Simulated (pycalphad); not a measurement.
# Effect of Sn content in Al-Zn-Sn

Computed with pycalphad from the COST 507 light-alloy database (1999), at 1 atm. The database dates from 1999; later assessments differ in places, in temperatures and in the compounds included. Phase fractions are per mole of atoms.

| alloy | liquidus (°C) | first solid | solidus (°C) | phases at 187 °C |
|---|---|---|---|---|
| Al-7.9Zn-0.35Sn (at.%) | 629 | fcc | 197 | fcc 0.97, hcp (Zn) 0.03, bct (Sn) under 0.01 |
| Al-7.9Zn-1.4Sn (at.%) | (withheld) | fcc | 197 | (withheld) |
| Al-7.9Zn-2.8Sn (at.%) | 617 | fcc | 197 | fcc 0.94, hcp (Zn) 0.03, bct (Sn) 0.03 |
| Al-7.9Zn-4.2Sn (at.%) | 611 | fcc | 197 | fcc 0.93, bct (Sn) 0.04, hcp (Zn) 0.03 |

Problem. What belongs in the gaps?

Solution. 
- Al-7.9Zn-1.4Sn (at.%), liquidus (°C): 623
- Al-7.9Zn-1.4Sn (at.%), phases at 187 °C: fcc 0.96, hcp (Zn) 0.03, bct (Sn) 0.01
